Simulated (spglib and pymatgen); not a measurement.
## LiSnCl$_{3}$ in R3c

Space group R3c, hexagonal axes (No. 161); a = b = 6.9708 Å, c = 18.0467 Å, α = β = 90.00°, γ = 120.00°

```tsv
atom	site	symmetry	x	y	z
Li	6a	3.	0.0000	0.0000	0.3064
Sn	6a	3.	0.0000	0.0000	0.0009
Cl	18b	1	0.0132	0.4360	0.0737
```

### Question
Do the factor-group analysis of the Γ-point phonons.

### Answer
Point group 3m, 10 atoms in the primitive cell, 30 modes. Γ = 5A1 + 5A2 + 10E. Acoustic: A1 + E. IR active: 4A1 + 9E. Raman active: 4A1 + 9E. Silent: 5A2. (Labels as in phonopy's character tables, standard setting.)

### Question
Can this crystal be polar, piezoelectric or chiral, and how many independent tensor components has it?

### Answer
| Property | Result |
|---|---|
| Point group | 3m |
| Centre of inversion | no |
| Chiral (Sohncke) group | no |
| Spontaneous polarisation | allowed, components z |
| Dielectric tensor | 2 independent; non-zero ε11, ε22, ε33 |
| Piezoelectric tensor | 4 independent; non-zero d15, d16, d21, d22, d24, d31, d32, d33 |
| Elastic tensor | 6 independent; non-zero C11, C12, C13, C14, C22, C23, C24, C33, C44, C55, C56, C66 |

(Cartesian frame: a along x, b in the xy plane; Voigt indices.)

Structure: Materials Project mp-998591, relaxed with DFT. (spglib and pymatgen; tolerance 0.01 Å.)
